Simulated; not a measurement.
# Minibands of CdS/CdSe superlattices, part 2 of 5

Wanted: band edges and complex bands along the stacking of CdS/CdSe. The crystals are CdS zinc blende(111) and CdSe zinc blende(111), on a common net of side 4.2 Å (+0.0 % and -4.2 % against typed lattice constants near PBE's). Layer spacings come from each crystal relaxed along the normal on that net, and the joins take bond lengths estimated from both crystals. The stacks are then relaxed. The first steps treat the bulk crystals alone.

PBE DFT, plane waves, PAW files (the session's first sound run).

So far, gap on the k-mesh (eV): step 3 (band edges, strain -0.0001, crystal CdS zinc blende(111)) 1.03.

## Step 4: Relaxing along the normal, strain -0.042, crystal CdSe zinc blende(111)

System of this step: CdSe. The structure is trigonal, space group R3m (No. 160). Conventional cell: a = 4.200 Å, b = 4.200 Å, c = 11.054 Å, α = 90.00°, β = 90.00°, γ = 120.00°. Nearest to Cd lie 4 Se at 2.59 to 2.76 Å. Se has 4 Cd at 2.59 to 2.76 Å nearest. Farther neighbours and most contacts between anions are not listed.

The crystal is held to the common net and relaxed along the normal.

Contents of input.yaml:

```yaml
crystal:
  lattice:
    - [4.2, 0.0, 0.0]
    - [-2.1, 3.6373066959, 0.0]
    - [0.0, 0.0, 11.054315668]
  atoms:
    - { symbol: Cd, position: [0.0, 0.0, 0.0] }
    - { symbol: Se, position: [0.0, 0.0, 0.25] }
    - { symbol: Cd, position: [0.3333333333, 0.6666666667, 0.3333333333] }
    - { symbol: Se, position: [0.3333333333, 0.6666666667, 0.5833333333] }
    - { symbol: Cd, position: [0.6666666667, 0.3333333333, 0.6666666667] }
    - { symbol: Se, position: [0.6666666667, 0.3333333333, 0.9166666667] }
kpoints:
  mp_grid: { grid: [6, 6, 2] }
scf:
  occupations: { method: fixed }
  max_iter: 120
hamiltonian:
  xc: pbe
output: {}
relax:
  f_tol: 0.01
  max_steps: 40
  cell: { fix: [a, b, angles] }
```

The run is started by

```console
dft run input.yaml --threads 4 --pin off --max-ram 10240MiB --backend cpu --events-out ev --progress --plain --runs-dir out
```

Numbers of over 12 decimals in the logs are rounded to 6 here.

The program printed:

```text
[...]
Crystal: 6 atoms, lattice volume = 168.873 Å³
Basis set: ecut = 420 eV, 3247 PW (Γ), exchange–correlation on 60×60×150 points (8 copies of the dense FFT grid, shifted against one another)
Bands: 65, of which v1, the nominal top of the filled ones, is band 54 counted from 1 (53 counted from 0)
Symmetry: 18 space group operations
[...]
k-points: 14 of 72 (time reversal used)
[...]
SCF iter   1: F=—  HF=-41174.140307 eV  |F-HF|=—  |Δ(HF+E_count)|=         —  Δρ=8.68e-4  dr2=2.55e-3  ethr=1.77e-3  ⟨swp⟩=5.0  Hψ=2611  notcnv=0  defer=118
[...]
SCF iter   7: F=-41174.141751 eV  HF=-41174.141751 eV  |F-HF|=1.48e-8  |Δ(HF+E_count)|=   2.40e-7  Δρ=4.69e-6  dr2=2.80e-8  ethr=9.26e-11  ⟨swp⟩=4.0  Hψ=2997  notcnv=0
SCF 1 converged in 7 iterations: F = -41174.141751 eV  dr2 = 2.80e-8
[...]
relax step   1: F+E_penalty+E_count = -41174.14175116 eV  Δ(F+E_penalty+E_count) = +0.000e0 eV  max|allowed force component| = 4.477e-1 eV/Å  Δτ_max = 0.0000 Å  P = +3.248 GPa  Ω = 168.873 Å³  fix = [a, b, alpha, beta, gamma]  reactions: a +5.268, b +5.268 GPa  (7 SCF iters, dr2 threshold 1.00e-7 eV, accepted)
Crystal: 6 atoms, lattice volume = 168.554 Å³
[...]
SCF iter   7: F=-41174.220096 eV  HF=-41174.220096 eV  |F-HF|=8.68e-8  |Δ(HF+E_count)|=   5.87e-7  Δρ=7.86e-6  dr2=1.12e-7  ethr=5.56e-10  ⟨swp⟩=4.0  Hψ=3013  notcnv=0
SCF 2 converged in 7 iterations: F = -41174.220096 eV  dr2 = 1.12e-7
relax step   2: F+E_penalty+E_count = -41174.22009633 eV  Δ(F+E_penalty+E_count) = -7.835e-2 eV  max|allowed force component| = 1.515e-2 eV/Å  Δτ_max = 0.0556 Å  P = +2.718 GPa  Ω = 168.554 Å³  energy of the carried Pulay correction = +6.916e-5 eV  fix = [a, b, alpha, beta, gamma]  reactions: a +3.741, b +3.741 GPa  (7 SCF iters, dr2 threshold 6.00e-7 eV, accepted)
Crystal: 6 atoms, lattice volume = 170.127 Å³
Basis set: ecut = 420 eV, 3259 PW (Γ), exchange–correlation on 60×60×150 points (8 copies of the dense FFT grid, shifted against one another)
[...]
SCF iter   5: F=-41174.221550 eV  HF=-41174.221550 eV  |F-HF|=2.23e-7  |Δ(HF+E_count)|=   7.26e-7  Δρ=8.00e-6  dr2=1.30e-7  ethr=5.56e-10  ⟨swp⟩=4.0  Hψ=3049  notcnv=0
SCF 3 converged in 5 iterations: F = -41174.221550 eV  dr2 = 1.30e-7
relax step   3: F+E_penalty+E_count = -41174.22154995 eV  Δ(F+E_penalty+E_count) = -1.454e-3 eV  max|allowed force component| = 7.205e-3 eV/Å  Δτ_max = 0.0029 Å  P = +2.180 GPa  Ω = 170.127 Å³  energy of the carried Pulay correction = -2.693e-4 eV  fix = [a, b, alpha, beta, gamma]  reactions: a +3.412, b +3.412 GPa  (5 SCF iters, dr2 threshold 6.00e-7 eV, accepted)
[...]
relax step   4: F+E_penalty+E_count = -41174.22205346 eV  Δ(F+E_penalty+E_count) = -5.035e-4 eV  max|allowed force component| = 6.888e-4 eV/Å  Δτ_max = 0.0008 Å  P = +2.335 GPa  Ω = 169.663 Å³  energy of the carried Pulay correction = -1.700e-4 eV  fix = [a, b, alpha, beta, gamma]  reactions: a +3.506, b +3.506 GPa  (4 SCF iters, dr2 threshold 2.02e-7 eV, accepted)
[...]
SCF iter   6: F=-41174.222232 eV  HF=-41174.222232 eV  |F-HF|=2.26e-10  |Δ(HF+E_count)|=   2.71e-9  Δρ=1.36e-7  dr2=3.07e-11  ethr=1.00e-12  ⟨swp⟩=3.0  Hψ=3262  notcnv=0
SCF 5 converged in 6 iterations: F = -41174.222232 eV  dr2 = 3.07e-11
relax step   5: F+E_penalty+E_count = -41174.22223173 eV  Δ(F+E_penalty+E_count) = -1.783e-4 eV  max|allowed force component| = 6.685e-4 eV/Å  Δτ_max = 0.0000 Å  P = +2.335 GPa  Ω = 169.663 Å³  fix = [a, b, alpha, beta, gamma]  reactions: a +3.506, b +3.506 GPa  stress off target by 6.84e-3 GPa on what of the cell is left free  SCF on the basis re-selected at this cell (its energy is not comparable with the rows above)  (6 SCF iters)
basis re-selected at this cell: Δ(F+E_penalty+E_count) = -1.783e-4 eV, ΔP = -0.000 GPa vs the last step (what re-selecting the basis moved, of the pressure what is left beyond the Pulay correction that the steps carried, after the strain that the cell walked since its last selection, with what the two solves' SCF thresholds leave and, on support functions, any second-order correction that the steps lacked; it is no m [...]
SCF converged after 6 iterations
Free energy (F): -41174.222232 eV
[...]
Internal energy: -41174.222232 eV  (E = F + TS)
E sigma→0 (E₀):  -41174.222232 eV
Fermi energy:    7.529414 eV
[...]
--- Forces (eV/Å), atoms counted from 1 ---
  atom   1  Cd    -0.00000000     0.00000000     0.00066872
  atom   2  Se    -0.00000000    -0.00000000    -0.00066818
  atom   3  Cd     0.00000000     0.00000000     0.00066872
  atom   4  Se    -0.00000000    -0.00000000    -0.00066818
  atom   5  Cd    -0.00000000     0.00000000     0.00066872
  atom   6  Se     0.00000000    -0.00000000    -0.00066818
  max |Σ_I F_I| component: 1.60e-6 eV/Å
--- Stress (GPa, compression-positive) ---
        3.505541       0.000000       0.000000
        0.000000       3.505541      -0.000000
        0.000000      -0.000000      -0.006839
  P = ⅓ Tr σ = 2.3347 GPa (23.347 kbar)
--- Relaxed structure (4 steps of the walk, 4 accepted, 1 SCFs on fresh bases) ---
[...]
cell:  # Å, volume = 169.6632 Å³
    - [4.200000, 0, 0]
    - [-2.100000, 3.637307, 0]
    - [0, 0, 11.106021]
  atoms:
    - { symbol: Cd, position: [1.0173045655287478e-18, 0, 0.00522215] }
    - { symbol: Se, position: [-1.0173045655287478e-18, 0, 0.244778] }
    - { symbol: Cd, position: [0.333333, 0.666667, 0.338555] }
    - { symbol: Se, position: [0.333333, 0.666667, 0.578111] }
    - { symbol: Cd, position: [0.666667, 0.333333, 0.671889] }
    - { symbol: Se, position: [0.666667, 0.333333, 0.911445] }
```

It took 12 s on 4 threads of Arm Neoverse V1, shared host; peak memory 0.64 GiB.

The steps of the relaxation:

| step | energy less that of the first step (eV) | largest force component (eV/Å) | pressure (GPa) | volume (Å³) |
| --- | --- | --- | --- | --- |
| 1 | 0.0000 | 0.4477 | 3.25 | 168.87 |
| 2 | -0.0783 | 0.0152 | 2.72 | 168.55 |
| 3 | -0.0798 | 0.0072 | 2.18 | 170.13 |
| 4 | -0.0803 | 0.0007 | 2.33 | 169.66 |
| 5* | -0.0805 | 0.0007 | 2.33 | 169.66 |

Relaxation steps marked * repeat the geometry before them on a plane-wave basis chosen anew for their cell, so energy and pressure can jump there.

Forces are held to the 18 operations that the run works with; a distortion that breaks them can't arise in this run.

| conventional cell, symmetrised | before | after | change |
| --- | --- | --- | --- |
| a (Å) | 4.200 | 4.200 | +0.0 % |
| b (Å) | 4.200 | 4.200 | +0.0 % |
| c (Å) | 11.054 | 11.106 | +0.5 % |
| volume (Å³/atom) | 28.15 | 28.28 | +0.5 % |

The atoms that moved most (Å, as changes of fractional coordinates times the final cell):

| atom | dx | dy | dz | length |
| --- | --- | --- | --- | --- |
| Cd1 | 0.000 | 0.000 | 0.058 | 0.058 |
| Se4 | 0.000 | 0.000 | -0.058 | 0.058 |
| Se6 | 0.000 | 0.000 | -0.058 | 0.058 |
| Cd3 | 0.000 | 0.000 | 0.058 | 0.058 |
| Cd5 | 0.000 | 0.000 | 0.058 | 0.058 |
| Se2 | 0.000 | 0.000 | -0.058 | 0.058 |

Final coordinates:

```xyz
6
Lattice="4.2000 0.0000 0.0000 -2.1000 3.6373 0.0000 0.0000 0.0000 11.1060" Properties=species:S:1:pos:R:3 pbc="T T T"
Cd    0.0000    0.0000    0.0580
Se    0.0000    0.0000    2.7185
Cd    0.0000    2.4249    3.7600
Se    0.0000    2.4249    6.4205
Cd    2.1000    1.2124    7.4620
Se    2.1000    1.2124   10.1225
```

Numbers from this step:

- free energy: -41174.2222 eV
- Fermi energy: 7.529 eV
- pressure: 2.335 GPa

The relaxation ends with a largest force component of 6.7e-4 eV/Å.

## Step 5: Band edges, strain -0.042, crystal CdSe zinc blende(111)

The band edges of the next crystal.

Contents of input.yaml:

```yaml
crystal:
  lattice:
    - [4.2, 0.0, 0.0]
    - [-2.1, 3.6373066959, 0.0]
    - [0.0, 0.0, 11.1060205198]
  atoms:
    - { symbol: Cd, position: [0.0, 0.0, 0.0052221513] }
    - { symbol: Se, position: [0.0, 0.0, 0.2447778487] }
    - { symbol: Cd, position: [0.3333333333, 0.6666666667, 0.3385554846] }
    - { symbol: Se, position: [0.3333333333, 0.6666666667, 0.578111182] }
    - { symbol: Cd, position: [0.6666666667, 0.3333333333, 0.671888818] }
    - { symbol: Se, position: [0.6666666667, 0.3333333333, 0.9114445154] }
kpoints:
  mp_grid: { grid: [8, 8, 4] }
  band_path: { path: [VBM, CBM], npoints: 24 }
scf:
  occupations: { method: fixed }
  max_iter: 120
hamiltonian:
  xc: pbe
output:
  eigenvalues: true
checkpoint:
  write: CdSe.run
  compress: false
  write_wavefunctions: false
```

The program printed:

```text
[...]
Crystal: 6 atoms, lattice volume = 169.663 Å³
Basis set: ecut = 420 eV, 3247 PW (Γ)
Bands: 65, of which v1, the nominal top of the filled ones, is band 54 counted from 1 (53 counted from 0)
Symmetry: 18 space group operations
[...]
k-points: 35 of 256 (time reversal used)
[...]
SCF iter   1: F=—  HF=-41174.231494 eV  |F-HF|=—  |Δ(HF+E_count)|=         —  Δρ=9.61e-4  dr2=3.21e-3  ethr=1.77e-3  ⟨swp⟩=5.0  Hψ=6716  notcnv=0  defer=305
[...]
SCF iter   7: F=-41174.232823 eV  HF=-41174.232823 eV  |F-HF|=9.09e-9  |Δ(HF+E_count)|=   3.31e-7  Δρ=5.34e-6  dr2=3.89e-8  ethr=9.26e-11  ⟨swp⟩=9.3  Hψ=8995  notcnv=0
SCF 1 converged in 7 iterations: F = -41174.232823 eV  dr2 = 3.89e-8
[...]
SCF converged after 7 iterations
Free energy (F): -41174.232823 eV
[...]
Internal energy: -41174.232823 eV  (E = F + TS)
E sigma→0 (E₀):  -41174.232823 eV
Fermi energy:    7.526687 eV
[...]
--- Band table (eV; the first three rows and the last of 35) ---
  k-point 0: bands = [... 50 lower, 7.0212, 7.1075, 7.5267, 7.5267, 7.9332, 10.1700, 10.1700, 12.9207, ... 7 higher]
  k-point 1: bands = [... 50 lower, 7.1792, 7.1792, 7.4771, 7.4771, 8.5751, 9.9072, 10.2567, 12.8819, ... 7 higher]
  k-point 2: bands = [... 50 lower, 7.3468, 7.3468, 7.3468, 7.3468, 9.3601, 9.3601, 10.2739, 12.8868, ... 7 higher]
  k-point 34: bands = [... 50 lower, 5.4933, 5.5976, 5.5976, 6.0362, 10.9864, 11.5663, 11.5663, 12.4853, ... 7 higher]
```

The job ended after 32 s (4 threads; peak memory 0.7 GiB; 2.1 min of CPU time).

Numbers from this step:

```
free energy       : -41174.2328 eV
Fermi energy      : 7.527 eV
gap on the k-mesh : 0.4065 eV
gap on path       : 0.4065 eV, by band count; negative where bands overlap
```

Levels at VBM (eV): -7.95, -7.95, -7.95, -7.95, -7.71, -7.71, -7.67, -7.67, -7.67, -7.67, -7.67, -7.67, -3.87, -3.87, -0.51, -0.51, -0.51, -0.51, -0.42, 0.00, 0.00, 0.41, 2.64, 2.64, 5.39, 6.13, 6.13, 6.14, 6.14, 6.73, 6.73, 6.73.

The searched edges give 0.406 eV, as on the mesh.

## Step 6: Relaxation, stack CdS 8 / CdSe 8, atomic layers of each crystal 8×8

System of this step: CdS (8) / CdSe (8). The cell holds 16 atoms: 4 S, 8 Cd and 4 Se. Cell: a = 4.200 Å, b = 4.200 Å, c = 28.572 Å, α = 85.8°, β = 94.2°, γ = 120.0°. Regions: 0: CdS, 8 atoms (4 S and 4 Cd); 1: CdSe, 8 atoms (4 Se and 4 Cd). The structure's axis is c.

The stack is relaxed at a fixed cell, since the spacings at the joins were only estimated. The total length stays as laid.

Contents of input.yaml:

```yaml
crystal:
  lattice:
    - [4.2, 0.0, 0.0]
    - [-2.1, 3.6373066959, 0.0]
    - [-2.1, 1.2124355653, 28.4689387769]
  atoms:
    - { symbol: S, position: [0.0, 0.0, 0.0] }
    - { symbol: Cd, position: [0.3432698307, 0.6567301693, 0.029809492] }
    - { symbol: S, position: [0.3733211001, 0.6266788999, 0.1199633004] }
    - { symbol: Cd, position: [0.7165909308, 0.2834090692, 0.1497727924] }
    - { symbol: S, position: [0.7466422003, 0.2533577997, 0.2399266008] }
    - { symbol: Cd, position: [0.0899120309, -0.0899120309, 0.2697360928] }
    - { symbol: S, position: [0.1199633004, -0.1199633004, 0.3598899012] }
    - { symbol: Cd, position: [0.4632331311, 0.5367668689, 0.3896993932] }
    - { symbol: Se, position: [0.494712432, 0.505287568, 0.4841372959] }
    - { symbol: Cd, position: [0.8402402996, 0.1597597004, 0.5207208987] }
    - { symbol: Se, position: [0.8713913318, 0.1286086682, 0.6141739955] }
    - { symbol: Cd, position: [0.2169191994, -0.2169191994, 0.6507575983] }
    - { symbol: Se, position: [0.2480702317, -0.2480702317, 0.7442106951] }
    - { symbol: Cd, position: [0.5935980993, 0.4064019007, 0.7807942979] }
    - { symbol: Se, position: [0.6247491316, 0.3752508684, 0.8742473947] }
    - { symbol: Cd, position: [0.9702769992, 0.0297230008, 0.9108309975] }
kpoints:
  mp_grid: { grid: [8, 8, 2] }
scf:
  occupations: { method: fixed }
  max_iter: 120
hamiltonian:
  xc: pbe
output:
  eigenvalues: false
  forces: true
relax:
  f_tol: 0.02
  max_steps: 40
```

The program printed:

```text
Warning: crystal.symmetry: narrowed to the stabiliser of the k-point mesh — unitary ops 6 → 2; excluded 4 operations that carry a point of the 8×8×2 mesh (shift [0, 0, 0]) off the mesh (the run samples exactly the mesh kpoints.mp_grid names, as under crystal.symmetry.detect: false, and its converged state has the mesh's symmetry, not the crystal's; ε∞, the Born charges and the force constants of a linear response (`dielectric:` by the response, `phonons.method: dfpt`) are averaged over those of the crystal's operations that the state keeps within a tolerance, where `mesh_tensors`, `unaveraged_element` or `gamma_mean_max_change_ev_ang2` stands beside them; [rest of the remark cut]
settings of this run that can trade accuracy for cost: output.eigenvalues: false. Do not mix this run's numbers with those of runs without the same settings; the input reference describes each key
[...]
Crystal: 16 atoms, lattice volume = 434.911 Å³
Basis set: ecut = 420 eV, 8369 PW (Γ), exchange–correlation on 60×60×384 points (8 copies of the dense FFT grid, shifted against one another)
Bands: 149, of which v1, the nominal top of the filled ones, is band 124 counted from 1 (123 counted from 0)
Symmetry: 2 space group operations
k-points: 42 of 128 (time reversal used)
[...]
SCF iter   1: F=—  HF=-91530.283128 eV  |F-HF|=—  |Δ(HF+E_count)|=         —  Δρ=8.32e-4  dr2=1.66e-2  ethr=1.77e-3  ⟨swp⟩=4.9  Hψ=17646  notcnv=0  defer=946
[...]
SCF iter   6: F=-91530.285923 eV  HF=-91530.285923 eV  |F-HF|=8.74e-7  |Δ(HF+E_count)|=   7.48e-6  Δρ=1.02e-5  dr2=5.56e-7  ethr=2.42e-9  ⟨swp⟩=2.0  Hψ=18343  notcnv=0
SCF 1 converged in 6 iterations: F = -91530.285923 eV  dr2 = 5.56e-7
[...]
relax step   1: F+E_penalty+E_count = -91530.28592344 eV  Δ(F+E_penalty+E_count) = +0.000e0 eV  max|allowed force component| = 9.697e-2 eV/Å  Δτ_max = 0.0000 Å  (6 SCF iters, dr2 threshold 1.00e-5 eV, accepted)
[...]
SCF iter   6: F=-91530.287259 eV  HF=-91530.287260 eV  |F-HF|=1.19e-7  |Δ(HF+E_count)|=   4.33e-7  Δρ=5.17e-6  dr2=1.78e-7  ethr=2.37e-10  ⟨swp⟩=4.0  Hψ=20498  notcnv=0
SCF 2 converged in 6 iterations: F = -91530.287259 eV  dr2 = 1.78e-7
relax step   2: F+E_penalty+E_count = -91530.28725949 eV  Δ(F+E_penalty+E_count) = -1.336e-3 eV  max|allowed force component| = 5.315e-2 eV/Å  Δτ_max = 0.0183 Å  (6 SCF iters, dr2 threshold 5.88e-7 eV, accepted)
SCF iter   1: F=—  HF=-91530.288067 eV  |F-HF|=—  |Δ(HF+E_count)|=         —  Δρ=4.01e-4  dr2=4.54e-4  ethr=2.09e-6  ⟨swp⟩=4.9  Hψ=10903  notcnv=0  defer=966
[...]
SCF iter   5: F=-91530.287688 eV  HF=-91530.287688 eV  |F-HF|=2.36e-8  |Δ(HF+E_count)|=   6.11e-8  Δρ=3.35e-6  dr2=7.50e-8  ethr=4.03e-11  ⟨swp⟩=2.3  Hψ=21775  notcnv=0
SCF 3 converged in 5 iterations: F = -91530.287688 eV  dr2 = 7.50e-8
relax step   3: F+E_penalty+E_count = -91530.28768777 eV  Δ(F+E_penalty+E_count) = -4.283e-4 eV  max|allowed force component| = 3.578e-3 eV/Å  Δτ_max = 0.0074 Å  (5 SCF iters, accepted)
SCF converged after 5 iterations
Free energy (F): -91530.287688 eV
[...]
Internal energy: -91530.287688 eV  (E = F + TS)
E sigma→0 (E₀):  -91530.287688 eV
Fermi energy:    7.134746 eV
[...]
--- Forces (eV/Å), atoms counted from 1 ---
  atom   1  S     -0.00000011     0.00000006    -0.00011750
  atom   2  Cd     0.00000013    -0.00000007    -0.00050480
  atom   3  S      0.00000008    -0.00000004    -0.00047938
  atom   4  Cd     0.00000005    -0.00000003     0.00038096
  atom   5  S     -0.00000010     0.00000006    -0.00104647
  atom   6  Cd     0.00000001    -0.00000000     0.00085272
  atom   7  S      0.00000014    -0.00000008     0.00274667
  atom   8  Cd    -0.00000018     0.00000011    -0.00357670
  atom   9  Se    -0.00000012     0.00000007     0.00032543
  atom  10  Cd     0.00000011    -0.00000006     0.00020098
  atom  11  Se    -0.00000005     0.00000003    -0.00043833
  atom  12  Cd    -0.00000013     0.00000008     0.00075936
  atom  13  Se    -0.00000004     0.00000002    -0.00018598
  atom  14  Cd     0.00000016    -0.00000009     0.00040690
  atom  15  Se    -0.00000017     0.00000010     0.00149137
  atom  16  Cd     0.00000018    -0.00000010    -0.00079088
  max |Σ_I F_I| component: 2.43e-5 eV/Å
--- Relaxed structure (3 steps of the walk, 3 accepted, 0 SCFs on fresh bases) ---
  F+E_penalty+E_count = -91530.28768777 eV   max|allowed force component| = 3.578e-3 eV/Å
  atoms:
    - { symbol: S, position: [5.416328157766965e-5, -5.416328157771093e-5, 0.000162356] }
    - { symbol: Cd, position: [0.343384, 0.656616, 0.030152] }
    - { symbol: S, position: [0.373390, 0.626610, 0.120169] }
    - { symbol: Cd, position: [0.716712, 0.283288, 0.150137] }
    - { symbol: S, position: [0.746716, 0.253284, 0.240147] }
    - { symbol: Cd, position: [0.090035, -0.090035, 0.270106] }
    - { symbol: S, position: [0.120045, -0.120045, 0.360135] }
    - { symbol: Cd, position: [0.463384, 0.536616, 0.390154] }
    - { symbol: Se, position: [0.494672, 0.505328, 0.484017] }
    - { symbol: Cd, position: [0.840132, 0.159868, 0.520397] }
    - { symbol: Se, position: [0.871325, 0.128675, 0.613975] }
    - { symbol: Cd, position: [0.216796, -0.216796, 0.650387] }
    - { symbol: Se, position: [0.247991, -0.247991, 0.743974] }
    - { symbol: Cd, position: [0.593464, 0.406536, 0.780393] }
    - { symbol: Se, position: [0.624653, 0.375347, 0.873958] }
    - { symbol: Cd, position: [0.970136, 0.029864, 0.910407] }
[...]
```

The job ended after 2.7 min (4 threads; peak memory 2.5 GiB).

The steps of the relaxation:

| step | energy less that of the first step (eV) | largest force component (eV/Å) |
| --- | --- | --- |
| 1 | 0.0000 | 0.0970 |
| 2 | -0.0013 | 0.0531 |
| 3 | -0.0018 | 0.0036 |

The atoms that moved most (Å):

| atom | dx | dy | dz | length |
| --- | --- | --- | --- | --- |
| Cd8 | 0.000 | 0.000 | 0.013 | 0.013 |
| Cd16 | 0.000 | 0.000 | -0.012 | 0.012 |
| Cd14 | 0.000 | 0.000 | -0.011 | 0.011 |
| Cd12 | 0.000 | 0.000 | -0.011 | 0.011 |
| Cd6 | 0.000 | 0.000 | 0.011 | 0.011 |
| Cd4 | 0.000 | 0.000 | 0.010 | 0.010 |
| Cd2 | 0.000 | 0.000 | 0.010 | 0.010 |
| Cd10 | 0.000 | 0.000 | -0.009 | 0.009 |

Final coordinates:

```cif
data_structure
_symmetry_space_group_name_H-M 'P 1'
_symmetry_Int_Tables_number 1
_cell_length_a 4.2000
_cell_length_b 4.2000
_cell_length_c 28.5720
_cell_angle_alpha 85.785
_cell_angle_beta 94.215
_cell_angle_gamma 120.000
_cell_volume 434.91
loop_
_atom_site_label
_atom_site_type_symbol
_atom_site_fract_x
_atom_site_fract_y
_atom_site_fract_z
_atom_site_occupancy
S1 S 0.00005 0.99995 0.00016 1
Cd2 Cd 0.34338 0.65662 0.03015 1
S3 S 0.37339 0.62661 0.12017 1
Cd4 Cd 0.71671 0.28329 0.15014 1
S5 S 0.74672 0.25328 0.24015 1
Cd6 Cd 0.09004 0.90996 0.27011 1
S7 S 0.12004 0.87996 0.36013 1
Cd8 Cd 0.46338 0.53662 0.39015 1
Se9 Se 0.49467 0.50533 0.48402 1
Cd10 Cd 0.84013 0.15987 0.52040 1
Se11 Se 0.87132 0.12868 0.61397 1
Cd12 Cd 0.21680 0.78320 0.65039 1
Se13 Se 0.24799 0.75201 0.74397 1
Cd14 Cd 0.59346 0.40654 0.78039 1
Se15 Se 0.62465 0.37535 0.87396 1
Cd16 Cd 0.97014 0.02986 0.91041 1
```

This step gave:

| Item | Value |
| --- | --- |
| free energy | -91530.2877 eV |
| Fermi energy | 7.135 eV |

The largest force component on a free atom ends at 0.0036 eV/Å.

(Part 2 of 5 ends here.)

[Logs are printed without paths, hosts, clocks, repeated set-up lines and the standing remarks that a program may print on its own settings, such as how far it seeks lower states.]

[Hosts, paths, dates, database ids (printed as entryN), source tags and the programs' standing remarks are cut or masked in the printed files.]
